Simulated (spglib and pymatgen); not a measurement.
# Ho$_{2}$(Ga$_{3}$Ru)$_{3}$ in Cmcm

Space group Cmcm (No. 63); a = 12.722 Å, b = 7.509 Å, c = 9.640 Å, α = 90.00°, β = 90.00°, γ = 90.00°

```json
[
 {"atom": "Ho", "site": "8g", "symmetry": "..m", "x": "0.3386", "y": "0.3362", "z": "0.2500"},
 {"atom": "Ga", "site": "4c", "symmetry": "m2m", "x": "0.0000", "y": "0.1331", "z": "0.2500"},
 {"atom": "Ga", "site": "16h", "symmetry": "1", "x": "0.1636", "y": "0.1748", "z": "0.0765"},
 {"atom": "Ga", "site": "8f", "symmetry": "m..", "x": "0.0000", "y": "0.6613", "z": "0.0627"},
 {"atom": "Ga", "site": "8g", "symmetry": "..m", "x": "0.1073", "y": "0.4465", "z": "0.2500"},
 {"atom": "Ru", "site": "8e", "symmetry": "2..", "x": "0.3231", "y": "0.0000", "z": "0.0000"},
 {"atom": "Ru", "site": "4a", "symmetry": "2/m..", "x": "0.0000", "y": "0.0000", "z": "0.0000"}
]
```

**Question.** Describe the stacking of atomic layers parallel to (100) and the surface mesh of an ideal cut.

**Answer.** Surface mesh 7.509 Å × 9.640 Å, angle 90.0°, area 72.39 Å². The stacking repeats (up to a lateral shift) every 6.361 Å. Layers (atoms within 0.1 Å grouped), per mesh:

```csv
layer,height (Å),atoms,gap to next (Å)
1,0.00,Ru2,0.18
2,0.18,Ga4 Ho2,0.71
3,0.89,Ga2,1.36
4,2.25,Ga6 Ru2,1.36
5,3.62,Ga2,0.71
6,4.32,Ho2 Ga4,0.18
7,4.50,Ru2,1.86
```

Structure: Materials Project mp-1212385, relaxed with DFT. Worked out with spglib and pymatgen to 0.01 Å.
